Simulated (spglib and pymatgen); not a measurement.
Space group R3m, hexagonal axes (No. 160); a = 12.8840 Å, b = 12.8840 Å, c = 7.7914 Å, α = 90.00°, β = 90.00°, γ = 120.00°

| atom | site | symmetry | x | y | z |
|---|---|---|---|---|---|
| Al | 3a | 3m | 0.0000 | 0.0000 | 0.3035 |
| Al | 9b | .m | 0.1185 | 0.2370 | 0.2350 |
| Al | 9b | .m | 0.0740 | 0.1481 | 0.5895 |
| Al | 9b | .m | 0.2163 | 0.4326 | 0.0490 |
| Al | 18c | 1 | 0.3285 | 0.0429 | 0.0048 |
| Cr | 3a | 3m | 0.0000 | 0.0000 | 0.8489 |
| Cr | 9b | .m | 0.1454 | 0.0727 | 0.0573 |
| Cr | 9b | .m | 0.4361 | 0.2181 | 0.2302 |
| Cr | 9b | .m | 0.5503 | 0.1006 | 0.0846 |

### Question
List the strongest reflections for Cu Kα radiation (λ = 1.54184 Å).

### Answer
Simulated powder pattern, Cu Kα, λ = 1.54184 Å (kinematic, ideal powder, no thermal factors, no anomalous dispersion; the 30 strongest lines at most, above 1 %, up to 2θ = 90°):

```
2θ (°)  d (Å)  I/Imax (%)                      hkl
------  -----  ----------  -----------------------
13.75   6.442          25               (1 1 -2 0)
13.86   6.388          77               (1 0 -1 1)
23.93   3.719         6.8               (3 0 -3 0)
23.99   3.709         8.9               (2 1 -3 1)
34.14   2.626         7.6               (4 0 -4 1)
36.96   2.432         4.4               (3 2 -5 1)
42.08   2.147          65               (3 3 -6 0)
42.12   2.145          47               (0 5 -5 1)
42.24   2.139          65               (2 3 -5 2)
42.45   2.129         100    (3 0 -3 3)+(0 3 -3 3)
46.81   1.941          17               (5 1 -6 1)
46.92   1.936          15               (5 0 -5 2)
48.98   1.860         4.9               (6 0 -6 0)
49.13   1.854          12               (4 2 -6 2)
49.57   1.839          13               (0 2 -2 4)
51.16   1.786         4.4               (4 3 -7 1)
51.44   1.776          10    (1 4 -5 3)+(4 1 -5 3)
61.06   1.518         5.0               (6 2 -8 1)
61.31   1.512         8.3    (0 6 -6 3)+(6 0 -6 3)
63.16   1.472         4.1    (5 2 -7 3)+(2 5 -7 3)
70.08   1.343         4.5               (2 7 -9 1)
71.90   1.313         9.7               (8 0 -8 2)
73.50   1.288         8.9              (5 5 -10 0)
77.01   1.238         6.6               (1 8 -9 2)
77.16   1.236          13    (6 3 -9 3)+(3 6 -9 3)
77.36   1.234          12    (3 5 -8 4)+(7 0 -7 4)
77.61   1.230         6.0               (1 5 -6 5)
77.93   1.226         8.4    (3 0 -3 6)+(0 3 -3 6)
86.89   1.121         4.0              (3 8 -11 1)
88.75   1.102         4.3  (2 8 -10 3)+(8 2 -10 3)
```

Coordinates from mp-19954 of the Materials Project (computed, not measured). By spglib and pymatgen, symprec 0.01 Å.
